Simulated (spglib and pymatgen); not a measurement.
**Ba₂Mg₃F₁₀: one structure**

```yaml
crystal:
  lattice:
    - [9.25205, -2.97016, 0.00000]
    - [9.25205, 2.97016, 0.00000]
    - [-2.93070, 0.00000, 7.22261]
  atoms:
    - { symbol: Ba, position: [0.71720, 0.71720, 0.31430] }
    - { symbol: Ba, position: [0.28280, 0.28280, 0.68570] }
    - { symbol: Ba, position: [0.61410, 0.61410, 0.72010] }
    - { symbol: Ba, position: [0.38590, 0.38590, 0.27990] }
    - { symbol: Mg, position: [0.92600, 0.92600, 0.54570] }
    - { symbol: Mg, position: [0.07400, 0.07400, 0.45430] }
    - { symbol: Mg, position: [0.82300, 0.82300, 0.98500] }
    - { symbol: Mg, position: [0.17700, 0.17700, 0.01500] }
    - { symbol: Mg, position: [0.25320, 0.74680, 0.00000] }
    - { symbol: Mg, position: [0.74680, 0.25320, 0.00000] }
    - { symbol: F, position: [0.14170, 0.63770, 0.97510] }
    - { symbol: F, position: [0.85830, 0.36230, 0.02490] }
    - { symbol: F, position: [0.36230, 0.85830, 0.02490] }
    - { symbol: F, position: [0.63770, 0.14170, 0.97510] }
    - { symbol: F, position: [0.08940, 0.61460, 0.52630] }
    - { symbol: F, position: [0.91060, 0.38540, 0.47370] }
    - { symbol: F, position: [0.38540, 0.91060, 0.47370] }
    - { symbol: F, position: [0.61460, 0.08940, 0.52630] }
    - { symbol: F, position: [0.97780, 0.97780, 0.81780] }
    - { symbol: F, position: [0.02220, 0.02220, 0.18220] }
    - { symbol: F, position: [0.86650, 0.86650, 0.25700] }
    - { symbol: F, position: [0.13350, 0.13350, 0.74300] }
    - { symbol: F, position: [0.76390, 0.76390, 0.72050] }
    - { symbol: F, position: [0.23610, 0.23610, 0.27950] }
    - { symbol: F, position: [0.48250, 0.48250, 0.81990] }
    - { symbol: F, position: [0.51750, 0.51750, 0.18010] }
    - { symbol: F, position: [0.21870, 0.78130, 0.50000] }
    - { symbol: F, position: [0.78130, 0.21870, 0.50000] }
    - { symbol: F, position: [0.00000, 0.50000, 0.00000] }
    - { symbol: F, position: [0.50000, 0.00000, 0.00000] }
```

Q: Reduce this cell to its standard setting and name the space group.

A: Monoclinic, point group 2/m, Pearson symbol mS60; the primitive cell holds 30 atoms. Sites, in one of the equivalent choices of origin:

Space group C2/m (No. 12); a = 18.504 Å, b = 5.940 Å, c = 7.795 Å, α = 90.00°, β = 112.09°, γ = 90.00°

```json
[
 {"atom": "Ba", "site": "4i", "symmetry": "m", "x": "0.2828", "y": "0.0000", "z": "0.6857"},
 {"atom": "Ba", "site": "4i", "symmetry": "m", "x": "0.3859", "y": "0.0000", "z": "0.2799"},
 {"atom": "Mg", "site": "4i", "symmetry": "m", "x": "0.0740", "y": "0.0000", "z": "0.4543"},
 {"atom": "Mg", "site": "4i", "symmetry": "m", "x": "0.1770", "y": "0.0000", "z": "0.0150"},
 {"atom": "Mg", "site": "4g", "symmetry": "2", "x": "0.0000", "y": "0.2532", "z": "0.0000"},
 {"atom": "F", "site": "8j", "symmetry": "1", "x": "0.1103", "y": "0.2520", "z": "0.0249"},
 {"atom": "F", "site": "8j", "symmetry": "1", "x": "0.1480", "y": "0.2374", "z": "0.4737"},
 {"atom": "F", "site": "4i", "symmetry": "m", "x": "0.0222", "y": "0.0000", "z": "0.1822"},
 {"atom": "F", "site": "4i", "symmetry": "m", "x": "0.1335", "y": "0.0000", "z": "0.7430"},
 {"atom": "F", "site": "4i", "symmetry": "m", "x": "0.2361", "y": "0.0000", "z": "0.2795"},
 {"atom": "F", "site": "4i", "symmetry": "m", "x": "0.0175", "y": "0.5000", "z": "0.1801"},
 {"atom": "F", "site": "4h", "symmetry": "2", "x": "0.5000", "y": "0.2813", "z": "0.5000"},
 {"atom": "F", "site": "4e", "symmetry": "-1", "x": "0.2500", "y": "0.2500", "z": "0.0000"}
]
```

Coordinates from mp-541162 of the Materials Project (computed, not measured). Worked out with spglib and pymatgen to 0.01 Å.
